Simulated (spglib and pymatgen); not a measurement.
Simulated powder pattern, Fe Kα, λ = 1.93735 Å (kinematic, ideal powder, no thermal factors, no anomalous dispersion; the 14 strongest lines at most, above 1 %, up to 2θ = 90°):

```json
[
 {"2θ (°)": "24.35", "I/Imax (%)": "9.5"},
 {"2θ (°)": "39.75", "I/Imax (%)": "100"},
 {"2θ (°)": "41.35", "I/Imax (%)": "50"},
 {"2θ (°)": "45.74", "I/Imax (%)": "1.0"},
 {"2θ (°)": "48.56", "I/Imax (%)": "5.0"},
 {"2θ (°)": "49.90", "I/Imax (%)": "6.4"},
 {"2θ (°)": "54.99", "I/Imax (%)": "20"},
 {"2θ (°)": "59.90", "I/Imax (%)": "29"},
 {"2θ (°)": "63.34", "I/Imax (%)": "1.5"},
 {"2θ (°)": "71.07", "I/Imax (%)": "21"},
 {"2θ (°)": "74.32", "I/Imax (%)": "39"},
 {"2θ (°)": "85.69", "I/Imax (%)": "21"},
 {"2θ (°)": "88.72", "I/Imax (%)": "1.2"},
 {"2θ (°)": "89.83", "I/Imax (%)": "8.9"}
]
```

### Question
Pick the candidate that matches the pattern.
(A) Sr4FeRuO8, Cmmm (No. 65), a = 5.5980 Å, b = 12.6791 Å, c = 5.5975 Å, α = β = γ = 90.00°
(B) Sr2MnClO3, P4/nmm, origin choice 1 (No. 129), a = b = 3.9212 Å, c = 14.8781 Å, α = β = γ = 90.00°
(C) Sr3NdMn2O8, Amm2 (No. 38), a = 5.5455 Å, b = 5.5340 Å, c = 12.3659 Å, α = β = γ = 90.00°
(D) Sr2MnRuO6, I4/m (No. 87), a = b = 5.4878 Å, c = 8.3930 Å, α = β = γ = 90.00°

### Answer
D, Sr2MnRuO6, I4/m (No. 87), a = b = 5.4878 Å, c = 8.3930 Å, α = β = γ = 90.00°

Other candidates: Sr2MnClO3, DFT-relaxed, Materials Project mp-542187; Sr3NdMn2O8, DFT-relaxed, Materials Project mp-1218352; Sr4FeRuO8, DFT-relaxed, Materials Project mp-1218399.

Structure: Materials Project mp-1218769, relaxed with DFT. Worked out with spglib and pymatgen to 0.01 Å.
